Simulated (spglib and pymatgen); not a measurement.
**Eu(GeRu)2 in I4/mmm**

```cif
data_Eu2Ge4Ru4
_chemical_formula_sum 'Eu2 Ge4 Ru4'
_space_group_name_H-M_alt 'I4/mmm'
_space_group_IT_number 139
_space_group_name_Hall '-I 4 2'
_cell_length_a 4.28872
_cell_length_b 4.28872
_cell_length_c 10.11549
_cell_angle_alpha 90.000
_cell_angle_beta 90.000
_cell_angle_gamma 90.000
loop_
_atom_site_label
_atom_site_type_symbol
_atom_site_symmetry_multiplicity
_atom_site_Wyckoff_symbol
_atom_site_fract_x
_atom_site_fract_y
_atom_site_fract_z
_atom_site_occupancy
Eu1 Eu 2 a 0.00000 0.00000 0.00000 1
Ge1 Ge 4 e 0.00000 0.00000 0.36284 1
Ru1 Ru 4 d 0.00000 0.50000 0.25000 1
```

Describe the stacking of atomic layers parallel to (101) and the surface mesh of an ideal cut.

Surface mesh 4.289 Å × 5.897 Å, angle 111.3°, area 23.56 Å². The stacking repeats (up to a lateral shift) every 3.948 Å. Layers (atoms within 0.1 Å grouped), per mesh:

```tsv
layer	height (Å)	atoms	gap to next (Å)
1	0.00	Ge	0.45
2	0.45	Ru	0.99
3	1.43	Eu	0.99
4	2.42	Ru	0.45
5	2.87	Ge	1.08
```

The structure is the DFT-relaxed one (GGA, GGA+U or r2SCAN) of Materials Project entry mp-21417. (spglib and pymatgen; tolerance 0.01 Å.)
